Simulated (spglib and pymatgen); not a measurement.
Cs₂CaF₄: a form to analyse

```
CELL_PARAMETERS angstrom
     -2.24926     2.24926     7.41650
      2.24926    -2.24926     7.41650
      2.24926     2.24926    -7.41650
ATOMIC_POSITIONS crystal
  Cs 0.64931 0.64931 0.00000
  Cs 0.35069 0.35069 0.00000
  Ca 0.00000 0.00000 0.00000
  F  0.00000 0.50000 0.50000
  F  0.50000 0.00000 0.50000
  F  0.84790 0.84790 0.00000
  F  0.15210 0.15210 0.00000
```

Task: Compute the reciprocal basis b1, b2, b3 (a_i·b_j = 2π δ_ij).

Result: rows in 1/Å:
```
0.0000  1.3967  0.4236
1.3967  0.0000  0.4236
1.3967  1.3967  0.0000
```

Zone volume 1.653 Å⁻³.

Task: How many irreducible k-points remain of a Γ-centred 10×10×10 mesh, with time reversal?

Result: 102 of 1000.

Task: Which high-symmetry points and path would a band plot use?

Result: This is not unique; one that fits is the path of Hinuma et al. (seekpath, lattice type tI2): Γ–X, X–P, P–N, N–Γ, Γ–M, M–S, S_0–Γ, X–R, G–M.

```csv
point,k1,k2,k3
Γ,0.0000,0.0000,0.0000
X,0.0000,0.0000,0.5000
P,0.2500,0.2500,0.2500
N,0.0000,0.5000,0.0000
M,0.5000,0.5000,-0.5000
S,0.2730,0.7270,-0.2730
S_0,-0.2730,0.2730,0.2730
R,-0.0460,0.0460,0.5000
G,0.5000,0.5000,-0.0460
```

Coordinates from mp-15157 of the Materials Project (computed, not measured). Worked out with spglib and pymatgen to 0.01 Å.
